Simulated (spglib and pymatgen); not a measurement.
Simulated powder pattern, Co Kα, λ = 1.79026 Å (kinematic, ideal powder, no thermal factors, no anomalous dispersion; the 14 strongest lines at most, above 1 %, up to 2θ = 90°):

| 2θ (°) | I/Imax (%) |
|---|---|
| 23.47 | 20 |
| 29.19 | 47 |
| 38.05 | 12 |
| 44.97 | 15 |
| 45.20 | 100 |
| 48.01 | 21 |
| 54.91 | 28 |
| 60.52 | 6.2 |
| 62.85 | 5.7 |
| 63.39 | 11 |
| 73.60 | 7.1 |
| 75.89 | 22 |
| 81.39 | 9.3 |
| 87.56 | 16 |

Q: To which candidate does the pattern belong?
(A) Zr3NbC4, R-3m, hexagonal axes (No. 166), a = b = 3.2906 Å, c = 32.2879 Å, α = β = 90.00°, γ = 120.00°
(B) Zr2Al3Co, R-3m, hexagonal axes (No. 166), a = b = 5.2505 Å, c = 12.5889 Å, α = β = 90.00°, γ = 120.00°
(C) ZrNbAl6, P4/mmm (No. 123), a = b = 3.8829 Å, c = 8.8009 Å, α = β = γ = 90.00°
(D) Zr2AlC, P6₃/mmc (No. 194), a = b = 3.3194 Å, c = 14.5820 Å, α = β = 90.00°, γ = 120.00°

A: C, ZrNbAl6, P4/mmm (No. 123), a = b = 3.8829 Å, c = 8.8009 Å, α = β = γ = 90.00°

Other candidates: Zr3NbC4, DFT-relaxed, Materials Project mp-1215480; Zr2Al3Co, DFT-relaxed, Materials Project mp-1215510; Zr2AlC, DFT-relaxed, Materials Project mp-3886.

The structure is the DFT-relaxed one (GGA, GGA+U or r2SCAN) of Materials Project entry mp-1215216. Worked out with spglib and pymatgen to 0.01 Å.
